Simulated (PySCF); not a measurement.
Gas-phase reaction: 5 HSiNH2 → 3 H3SiNH2 + 2 SiN

Computed with PySCF (xtb for GFN2) and rigid-rotor harmonic-oscillator thermochemistry at 1 bar. † marks an energy on the PBE0/def2-TZVP geometry and frequencies; other levels use their own. 6-31G* has spherical d functions here. Open shells (unrestricted): SiN (multiplicity 2); the rest are closed-shell singlets. GFN2 has no spin-polarisation term. B3LYP is the form with VWN-RPA correlation. HSiNH2, H3SiNH2: computed as isolated molecules; such fragments, hydroxides, amides, oligomers or adducts are transient or little studied in the gas. The harmonic model lacks anharmonicity and excited electronic states, which grow with temperature; levels with a mode under 35 cm⁻¹ are left out. Internal rotation in HSiNH2, H3SiNH2 is treated as a harmonic vibration of one conformer, which makes the entropy rough.

| level | ΔE electronic, kJ | ΔH°(298 K), kJ | ΔS°(298 K), J/K | ΔG°(2500 K), kJ |
|---|---|---|---|---|
| B3LYP/6-31G* | 312 | 287 | -6 | 265 |
| B3LYP/def2-TZVP† | 303 | 276 | -1 | 237 |
| BLYP/def2-TZVP† | 285 | 258 | -1 | 218 |
| GFN2-xTB | -135 | -146 | -30 | -86 |
| M06-2X/def2-TZVP† | 337 | 310 | -1 | 271 |
| PBE/def2-TZVP† | 306 | 279 | -1 | 239 |
| r2SCAN/def2-TZVP† | 251 | 224 | -1 | 185 |
| LDA/def2-TZVP† | 369 | 341 | -1 | 302 |
| ωB97M-V/def2-TZVP† | 349 | 322 | -1 | 283 |
| ωB97X-V/def2-TZVP† | 313 | 286 | -1 | 246 |
ΔH° is lowest at GFN2-xTB and highest at LDA/def2-TZVP†. No reference value is set beside these.
